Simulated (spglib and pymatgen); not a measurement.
Space group P4/mmm (No. 123); a = 2.9814 Å, b = 2.9814 Å, c = 14.8734 Å, α = 90.00°, β = 90.00°, γ = 90.00°

```json
[
 {"atom": "Zr", "site": "1c", "symmetry": "4/mmm", "x": "0.5000", "y": "0.5000", "z": "0.0000"},
 {"atom": "Ti", "site": "2h", "symmetry": "4mm", "x": "0.5000", "y": "0.5000", "z": "0.2091"},
 {"atom": "Ti", "site": "2h", "symmetry": "4mm", "x": "0.5000", "y": "0.5000", "z": "0.4035"},
 {"atom": "Be", "site": "2g", "symmetry": "4mm", "x": "0.0000", "y": "0.0000", "z": "0.1163"},
 {"atom": "Be", "site": "2g", "symmetry": "4mm", "x": "0.0000", "y": "0.0000", "z": "0.3063"},
 {"atom": "Be", "site": "1b", "symmetry": "4/mmm", "x": "0.0000", "y": "0.0000", "z": "0.5000"}
]
```

All Be atoms are moved by 0.15 Å along [010], the rest is kept.

Question: What space group results, and how do the sites split?

Answer: Orthorhombic, point group mm2 (order 4, from 16), Pearson symbol oP10. Sites in one of the equivalent settings:

Space group Pmm2 (No. 25); a = c = 2.981 Å, b = 14.873 Å, α = β = γ = 90.00°

| atom | site | symmetry | x | y | z |
|---|---|---|---|---|---|
| Zr | 1c | mm2 | 0.5000 | 0.0000 | 0.5000 |
| Ti | 2h | m.. | 0.5000 | 0.2091 | 0.5000 |
| Ti | 2h | m.. | 0.5000 | 0.4035 | 0.5000 |
| Be | 2g | m.. | 0.0000 | 0.1163 | 0.9497 |
| Be | 2g | m.. | 0.0000 | 0.3063 | 0.9497 |
| Be | 1b | mm2 | 0.0000 | 0.5000 | 0.9497 |

Structure: Materials Project mp-1215228, relaxed with DFT. Analysis: spglib and pymatgen, 0.01 Å.
